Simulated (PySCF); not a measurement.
All values below come from B3LYP-D3(BJ)/def2-TZVP // PBE-D3(BJ)/def2-SVP run with PySCF. Isolated molecules, 0 K electronic values unless said otherwise. One relaxed conformer stands for a flexible species; it need not be the lowest. B3LYP has the VWN-RPA correlation part, as in Gaussian. 

Reference species: [Zr(OH)4] (neutral, multiplicity 1).

```yaml
LUMO: -0.29 eV
coordination_number: 4
```

Changed species: [Zr(H)4] (4 of 4 OH replaced by H; the reference has 0 of 4 OH replaced by H).

Problem. Predict the effect on the LUMO and coordination number.

Solution. the LUMO decreases by 2.47 eV, to -2.76 eV; the coordination number hardly moves.
